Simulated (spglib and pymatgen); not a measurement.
## LiMg2 in Cmcm

Space group Cmcm (No. 63); a = 3.136 Å, b = 16.225 Å, c = 5.028 Å, α = β = γ = 90.00°

```csv
atom,site,symmetry,x,y,z
Li,4c,m2m,0.0000,0.3892,0.2500
Mg,4c,m2m,0.0000,0.7222,0.2500
Mg,4c,m2m,0.0000,0.0553,0.2500
```

### Question
Generate every atomic position in the conventional cell.

### Answer
12 atoms, in fractional coordinates:

```json
[
 {"atom": "Li", "x": "0.0000", "y": "0.3892", "z": "0.2500"},
 {"atom": "Li", "x": "0.0000", "y": "0.6108", "z": "0.7500"},
 {"atom": "Li", "x": "0.5000", "y": "0.1108", "z": "0.7500"},
 {"atom": "Li", "x": "0.5000", "y": "0.8892", "z": "0.2500"},
 {"atom": "Mg", "x": "0.0000", "y": "0.2778", "z": "0.7500"},
 {"atom": "Mg", "x": "0.0000", "y": "0.7222", "z": "0.2500"},
 {"atom": "Mg", "x": "0.5000", "y": "0.2222", "z": "0.2500"},
 {"atom": "Mg", "x": "0.5000", "y": "0.7778", "z": "0.7500"},
 {"atom": "Mg", "x": "0.0000", "y": "0.0553", "z": "0.2500"},
 {"atom": "Mg", "x": "0.0000", "y": "0.9447", "z": "0.7500"},
 {"atom": "Mg", "x": "0.5000", "y": "0.4447", "z": "0.7500"},
 {"atom": "Mg", "x": "0.5000", "y": "0.5553", "z": "0.2500"}
]
```

Structure: Materials Project mp-973374, relaxed with DFT. Analysis: spglib and pymatgen, 0.01 Å.
